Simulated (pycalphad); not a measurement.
Source of the numbers: pycalphad with the COST 507 light-alloy database (1999); pressure 1 atm. The data set is of 1999 and partly superseded. Phase fractions are per mole of atoms.

Give the equilibrium state of Al-8.844Mg-3.534Mn (wt.%) at 850 K.

FCC_A1, fraction 0.456, with 5.1 Mg, 0.42 Mn wt.%; LIQUID, fraction 0.431, with 15.6 Mg, 0.18 Mn wt.%; AL6MN, fraction 0.113, with no Mg, 25.3 Mn wt.%.

Give the equilibrium state of Al-8.844Mg-3.534Mn (wt.%) at 730 K.


```
T = 730.00 K, P = 101325 Pa, N = 1 mol of atoms
G = -29639 J/mol, H = 10374 J/mol, S = 54.81 J/(mol K)  (SER reference)
chemical potentials (J/mol): Al -27039, Mg -38365, Mn -111575
phase             fraction      x(Al)      x(Mg)      x(Mn)
FCC_A1              0.8786     0.8871     0.1127   0.000183
AL6MN               0.1214     0.8571       none     0.1429
```

Database names, with the compositions (at.%) that they take in these runs: AL6MN: Al 86 Mn 14. FCC_A1 is fcc. An entry "none" or "no" means that the model of the phase leaves that element out.
